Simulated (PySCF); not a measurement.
Gas-phase reaction: 5 HSiNH₂ ⇌ H₃SiNH₂ + 2 N₂ + i-Si₄H₁₀

Method: PySCF energies plus ideal-gas RRHO corrections (1 bar). † marks an energy on the PBE0/def2-TZVP geometry and frequencies; other levels use their own. MP2 freezes the core. 6-31G* has spherical d functions here. All species are closed-shell singlets. B3LYP is the form with VWN-RPA correlation. HSiNH₂, H₃SiNH₂: computed as isolated molecules; such fragments, hydroxides, amides, oligomers or adducts are transient or little studied in the gas. MP2 isn't extrapolated to the basis-set limit; its ΔH°(298 K) is -568.7 kJ in def2-SVP and -503.1 kJ in def2-TZVPP. The harmonic model lacks anharmonicity and excited electronic states, which grow with temperature; levels with a mode under 35 cm⁻¹ are left out. Internal rotation in HSiNH₂, H₃SiNH₂, i-Si₄H₁₀ is treated as a harmonic vibration of one conformer, which makes the entropy rough.

ΔH° and ΔS° at 298 K: B3LYP/6-31G* -451 kJ, -172 J/K; B3LYP/def2-TZVP† -414 kJ, -171 J/K; HF/def2-TZVP† -550 kJ, -171 J/K; M06-2X/def2-TZVP† -411 kJ, -171 J/K; MP2/def2-TZVPP† -503 kJ, -171 J/K.

With the heat capacities included, give log10 K (1 bar) at 1200, 1600, 1800, 2000, 2500 K from B3LYP/6-31G*, B3LYP/def2-TZVP†, HF/def2-TZVP†, M06-2X/def2-TZVP†, MP2/def2-TZVPP†.


```json
[
 {"T (K)": "1200", "B3LYP/6-31G*": "11.9", "B3LYP/def2-TZVP†": "10.3", "HF/def2-TZVP†": "16.3", "M06-2X/def2-TZVP†": "10.2", "MP2/def2-TZVPP†": "14.2"},
 {"T (K)": "1600", "B3LYP/6-31G*": "7.4", "B3LYP/def2-TZVP†": "6.3", "HF/def2-TZVP†": "10.8", "M06-2X/def2-TZVP†": "6.2", "MP2/def2-TZVPP†": "9.2"},
 {"T (K)": "1800", "B3LYP/6-31G*": "6.0", "B3LYP/def2-TZVP†": "5.0", "HF/def2-TZVP†": "9.0", "M06-2X/def2-TZVP†": "4.9", "MP2/def2-TZVPP†": "7.6"},
 {"T (K)": "2000", "B3LYP/6-31G*": "4.8", "B3LYP/def2-TZVP†": "4.0", "HF/def2-TZVP†": "7.6", "M06-2X/def2-TZVP†": "3.9", "MP2/def2-TZVPP†": "6.3"},
 {"T (K)": "2500", "B3LYP/6-31G*": "2.9", "B3LYP/def2-TZVP†": "2.2", "HF/def2-TZVP†": "5.1", "M06-2X/def2-TZVP†": "2.2", "MP2/def2-TZVPP†": "4.1"}
]
```
